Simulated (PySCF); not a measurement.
C3H11ClSi2, SMILES CC[Si@@](C)([SiH3])Cl. Coordinates come from a PBE-D3(BJ)/def2-SVP optimisation. The structure was generated by enumeration; whether it is a known compound was not checked. One conformer was computed; it need not be the lowest.

Computed equilibrium geometry at PBE-D3(BJ)/def2-SVP (PySCF confirms it by a frequency run) as bond lengths and angles (one conformer of several):
Atoms: C1 C2 Si3 C4 Si5 Cl6 H7 H8 H9 H10 H11 H12 H13 H14 H15 H16 H17. Bonds (Å): C1–C2 1.535, C1–H7 1.109, C1–H8 1.109, C1–H9 1.109, C2–Si3 1.895, C2–H10 1.114, C2–H11 1.111, Si3–C4 1.886, Si3–Si5 2.352, Si3–Cl6 2.113, C4–H12 1.108, C4–H13 1.110, C4–H14 1.109, Si5–H15 1.506, Si5–H16 1.506, Si5–H17 1.509. Bond angles (°): C2–C1–H7 111.7, C2–C1–H8 111.6, C2–C1–H9 111.0, H7–C1–H8 107.3, H7–C1–H9 107.3, H8–C1–H9 107.7, C1–C2–Si3 114.3, C1–C2–H10 111.2, C1–C2–H11 110.8, Si3–C2–H10 106.9, Si3–C2–H11 107.4, H10–C2–H11 105.9, C2–Si3–C4 111.8, C2–Si3–Si5 111.9, C2–Si3–Cl6 107.4, C4–Si3–Si5 112.1, C4–Si3–Cl6 107.6, Si5–Si3–Cl6 105.6, Si3–C4–H12 110.9, Si3–C4–H13 110.3, Si3–C4–H14 110.5, H12–C4–H13 108.4, H12–C4–H14 108.2, H13–C4–H14 108.5, Si3–Si5–H15 110.2, Si3–Si5–H16 110.3, Si3–Si5–H17 110.9, H15–Si5–H16 108.8, H15–Si5–H17 108.3, H16–Si5–H17 108.2.
